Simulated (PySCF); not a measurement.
Gas-phase reaction: GeCl2 + 4 H = GeH2 + 2 HCl

Method: PySCF energies plus ideal-gas RRHO corrections (1 bar). † marks an energy on the PBE0/def2-TZVP geometry and frequencies; other levels use their own. CCSD(T) freezes the core. 6-31G* has spherical d functions here. Open shells (unrestricted): H (multiplicity 2); the rest are closed-shell singlets. B3LYP is the form with VWN-RPA correlation. Ge: all electrons, no relativistic terms. GeH2: computed as isolated molecules; such fragments, hydroxides, amides, oligomers or adducts are transient or little studied in the gas. CCSD(T) isn't extrapolated to the basis-set limit; its ΔH°(298 K) is -624.9 kJ in def2-SVP and -645.5 kJ in def2-TZVPP. The harmonic model lacks anharmonicity and excited electronic states, which grow with temperature; levels with a mode under 35 cm⁻¹ are left out.

ΔH° and ΔS° at 298 K: B3LYP/6-31G* -615 kJ, -161 J/K; BLYP/def2-TZVP† -620 kJ, -160 J/K; CCSD(T)/def2-SVP† -625 kJ, -160 J/K; CCSD(T)/def2-TZVPP† -645 kJ, -160 J/K.

Task: With the heat capacities included, give log10 K (1 bar) at 1000, 1400, 1600, 2000, 2500 K from B3LYP/6-31G*, BLYP/def2-TZVP†, CCSD(T)/def2-SVP†, CCSD(T)/def2-TZVPP†.

Result: 
| T (K) | B3LYP/6-31G* | BLYP/def2-TZVP† | CCSD(T)/def2-SVP† | CCSD(T)/def2-TZVPP† |
|---|---|---|---|---|
| 1000 | 22.6 | 22.9 | 23.2 | 24.3 |
| 1400 | 13.0 | 13.2 | 13.4 | 14.2 |
| 1600 | 9.9 | 10.2 | 10.3 | 11.0 |
| 2000 | 5.6 | 5.8 | 5.9 | 6.5 |
| 2500 | 2.2 | 2.3 | 2.4 | 2.8 |
